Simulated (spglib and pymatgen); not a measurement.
# LiGaH8N4 in P2₁

Space group P2₁ (No. 4); a = 6.1912 Å, b = 7.9848 Å, c = 6.6005 Å, α = 90.00°, β = 104.11°, γ = 90.00°

```csv
atom,site,symmetry,x,y,z
Li,2a,1,0.3530,0.0431,0.5969
Ga,2a,1,0.1532,0.3263,0.3648
H,2a,1,0.7768,0.3607,0.1327
H,2a,1,0.7661,0.2350,0.3218
H,2a,1,0.3795,0.3667,0.7314
H,2a,1,0.1270,0.3076,0.7387
H,2a,1,0.2942,0.4960,0.1120
H,2a,1,0.2178,0.6218,0.2740
H,2a,1,0.3815,0.1445,0.1895
H,2a,1,0.1402,0.0580,0.1593
N,2a,1,0.8313,0.3474,0.2914
N,2a,1,0.2510,0.2899,0.6626
N,2a,1,0.3013,0.5117,0.2675
N,2a,1,0.2619,0.1177,0.2683
```

Problem. How many optical modes are there at Γ, of which symmetry, and which show in IR and Raman spectra?

Solution. Point group 2, 28 atoms in the primitive cell, 84 modes. Γ = 42A + 42B. Acoustic: A + 2B. IR active: 41A + 40B. Raman active: 41A + 40B. Silent: none. (Labels as in phonopy's character tables, standard setting.)

Problem. State what symmetry allows for the dielectric, piezoelectric and elastic tensors.

Solution. 
| Item | Value |
|---|---|
| Point group | 2 |
| Centre of inversion | no |
| Chiral (Sohncke) group | yes |
| Spontaneous polarisation | allowed, components y |
| Dielectric tensor | 4 independent; non-zero ε11, ε22, ε33, ε13 |
| Piezoelectric tensor | 8 independent; non-zero d14, d16, d21, d22, d23, d25, d34, d36 |
| Elastic tensor | 13 independent; non-zero C11, C12, C13, C15, C22, C23, C25, C33, C35, C44, C46, C55, C66 |

(Cartesian frame: b along y, a along x; Voigt indices.)

Coordinates from mp-1192659 of the Materials Project (computed, not measured). Analysis: spglib and pymatgen, 0.01 Å.
